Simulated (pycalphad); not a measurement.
All values are pycalphad results on the COST 507 light-alloy database (1999) (1 atm), not direct measurements. The data set is of 1999 and partly superseded. Diffusion is slow at the low end, where real alloys seldom reach equilibrium.

Molar enthalpy of Nb-12.4Ti (at.%) in equilibrium (SER reference):

```tsv
T (K)	H (kJ/mol)	phases
3000	118.88	LIQUID
2850	112.53	LIQUID
2775	109.35	LIQUID
2700	106.19	LIQUID
2550	72.49	BCC_A2
2475	69.54	BCC_A2
2400	66.64	BCC_A2
2250	61.00	BCC_A2
2100	55.57	BCC_A2
1950	50.35	BCC_A2
1800	45.32	BCC_A2
1650	40.48	BCC_A2
1500	35.80	BCC_A2
1350	31.27	BCC_A2
1200	26.86	BCC_A2
1050	22.57	BCC_A2
900	18.38	BCC_A2
750	14.28	BCC_A2
600	8.39	BCC_A2 + HCP_A3
```

Cooling from 2700 K to 2550 K, across the freezing range, releases 33.7 kJ/mol, or 386 J/g. The slope is 42 J/(mol K) in the liquid and 39 J/(mol K) just below the solidus, where it includes any heat of precipitation. Liquidus 2633 K, solidus 2560 K. Changes were sought between steps of 75 K, so a narrower field can be missed.

BCC_A2 is bcc; HCP_A3 is hcp.
